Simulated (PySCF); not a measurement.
Computed shifts of a molecule C₄H₉FO, PBE0/pcSseg-1 run with PySCF, GIAO, gas phase, atoms alike by connectivity averaged where their shifts nearly agree, in ppm (number of nuclei): ¹³C: 99.0 (1), 70.5 (1), 31.3 (1), 14.2 (1). ¹⁹F: -228.5 (1). ¹H: 4.23 (1), 4.13 (1), 3.56 (1), 2.17 (1), 1.55 (1), 1.45 (3), -0.06 (1). References: ¹³C against TMS (σ = 186.3 ppm); ¹⁹F against CFCl3 (σ = 167.2 ppm); ¹⁷O against H2O (σ = 334.2 ppm); ¹H against TMS (σ = 31.56 ppm), references at their B3LYP-D3(BJ)/def2-TZVP geometries, non-relativistic. Geometry: ωB97X-D3(BJ)/def2-SVP. The values are those of a single conformer.

Which molecule gave these data?
A. C[C@H](F)CCO
B. C[C@H](O)[C@H](C)F
C. CC[C@@H](F)CO
D. COC(C)(C)F

C, CC[C@@H](F)CO
